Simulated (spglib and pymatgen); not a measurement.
```
CELL_PARAMETERS angstrom
      7.29746     0.00000     0.00000
      0.00000     7.02150     0.00000
     -0.98351     0.00000    12.65018
ATOMIC_POSITIONS crystal
  Sr 0.50000 0.15850 0.75000
  Sr 0.50000 0.84150 0.25000
  Al 0.31756 0.26237 0.07824
  Al 0.68244 0.73763 0.92176
  Al 0.68244 0.26237 0.42176
  Al 0.31756 0.73763 0.57824
  Cl 0.25497 0.52436 0.15467
  Cl 0.74503 0.47564 0.84533
  Cl 0.74503 0.52436 0.34533
  Cl 0.25497 0.47564 0.65467
  Cl 0.25438 0.30492 0.91191
  Cl 0.74562 0.69508 0.08809
  Cl 0.74562 0.30492 0.58809
  Cl 0.25438 0.69508 0.41191
  Cl 0.59971 0.81750 0.61231
  Cl 0.40029 0.18250 0.38769
  Cl 0.40029 0.81750 0.88769
  Cl 0.59971 0.18250 0.11231
  Cl 0.16295 0.97000 0.63637
  Cl 0.83705 0.03000 0.36363
  Cl 0.83705 0.97000 0.86363
  Cl 0.16295 0.03000 0.13637
```

Give it as an XYZ file.


```xyz
22
Lattice="7.2975 0.0000 0.0000 0.0000 7.0215 0.0000 -0.9835 0.0000 12.6502" Properties=species:S:1:pos:R:3 pbc="T T T"
Sr     2.9111     1.1129     9.4876
Sr     3.4029     5.9086     3.1625
Al     2.2404     1.8422     0.9897
Al     4.0735     5.1793    11.6604
Al     4.5653     1.8422     5.3353
Al     1.7487     5.1793     7.3148
Cl     1.7085     3.6818     1.9566
Cl     4.6054     3.3397    10.6936
Cl     5.0972     3.6818     4.3685
Cl     1.2168     3.3397     8.2817
Cl     0.9595     2.1410    11.5358
Cl     5.3545     4.8805     1.1144
Cl     4.8627     2.1410     7.4394
Cl     1.4512     4.8805     5.2107
Cl     3.7741     5.7401     7.7458
Cl     2.5398     1.2814     4.9043
Cl     2.0481     5.7401    11.2294
Cl     4.2659     1.2814     1.4207
Cl     0.5632     6.8109     8.0502
Cl     5.7507     0.2106     4.6000
Cl     5.2590     6.8109    10.9251
Cl     1.0550     0.2106     1.7251
```

Structure: Materials Project mp-628726, relaxed with DFT. By spglib and pymatgen, symprec 0.01 Å.
